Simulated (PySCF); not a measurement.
H$_{8}$Al$_{2}$N$_{2}$O$_{4}$, singlet, geometry from GFN2-xTB (such geometries of metal compounds can be far from the true shape). Base run: PySCF with CAMB3LYP/STO-3G.

The PySCF input:
```python
from pyscf import gto, scf, dft

mol = gto.M(
    atom='''
Al    1.36196461   -0.00488473   -0.04198083
Al   -1.36693823   -0.00850440    0.01731256
N    -0.00283699    1.39119587    0.06100261
H    -0.02111642    2.04014381   -0.71748061
H     0.01536979    1.94741245    0.90823164
O     2.16104546   -0.06305349    1.39669548
H     2.59543905   -0.08984702    2.23184047
O     2.07246504    0.05678424   -1.52625376
H     2.43670634    0.09310280   -2.39395868
N    -0.00159505   -1.40587905   -0.05910279
H    -0.01806094   -1.98486563   -0.89104768
H     0.01563165   -2.03369887    0.73660475
O    -2.10070110   -0.07433197    1.49004534
H    -2.50307749   -0.11118945    2.34069957
O    -2.14406556    0.05650721   -1.43308590
H    -2.54077975    0.10535261   -2.28581385
''',
    basis='sto-3g',
    verbose=4,
)

mf = dft.RKS(mol)
mf.xc = 'camb3lyp'
mf.kernel()
```

Variants of this job, named by their change:

```tsv
change	ΔE vs base (mEh)	fitting functions	dipole (D)
base	0.000	-	0.02
auxbasis = default (with mf = mf.density_fit())	-3.148	862	0.02
auxbasis = cc-pvdz-jkfit	-0.577	828	0.02
auxbasis = def2-tzvp-ri	-5.277	802	0.02
auxbasis = def2-universal-jfit	365.4	484	0.02
exchange = seminumerical (SGX) (with mf = sgx.sgx_fit(mf, auxbasis='def2-universal-jfit'); with mf.with_df.dfj = True)	-4.920	484	0.02
auxbasis = autoaux	-2.770	650	0.02
auxbasis = even-tempered beta=1.6	-2.503	710	0.02
auxbasis = def2-svp-ri	30.306	524	0.02
auxbasis = def2-universal-jkfit	-3.148	862	0.02
```

A fitting set is made for a task (jfit for Coulomb, jkfit for Coulomb and exchange, ri for correlation) and for a family of orbital bases.
